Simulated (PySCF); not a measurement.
A family of related molecules: H2E=E'H2. All species are isolated molecules in the gas phase. One relaxed conformer stands for each flexible species; it need not be the lowest. Strings in code marks are SMILES.

The brightest of the four lowest singlets (TDA) from two functionals at the same geometries (CAM-B3LYP-D3(BJ)/def2-TZVP), both in PySCF: PBE-D3(BJ)/def2-TZVP and CAM-B3LYP-D3(BJ)/def2-TZVP. Excitations are Tamm–Dancoff values on a coarser integration grid. The basis has no diffuse functions, so Rydberg states are missing or too high.

| species | CAM-B3LYP-D3(BJ)/def2-TZVP (eV) |
|---|---|
| `[SiH2]=[SiH2]` | 4.44 |
| `BN` | 8.62 |
| `[AlH2][NH2]` | 6.54 |
| `C=[NH2+]` | 10.22 |

### Question
What does PBE-D3(BJ)/def2-TZVP give for each?

### Answer

- `[SiH2]=[SiH2]`: 4.47
- `BN`: 8.30
- `[AlH2][NH2]`: 5.75
- `C=[NH2+]`: 10.40
Over these rows, drawn at random from the members with no instability flagged (it was tested for open shells, ions and some series alone), PBE minus CAM-B3LYP-D3(BJ): mean -0.22 eV, from -0.80 eV to +0.18 eV.
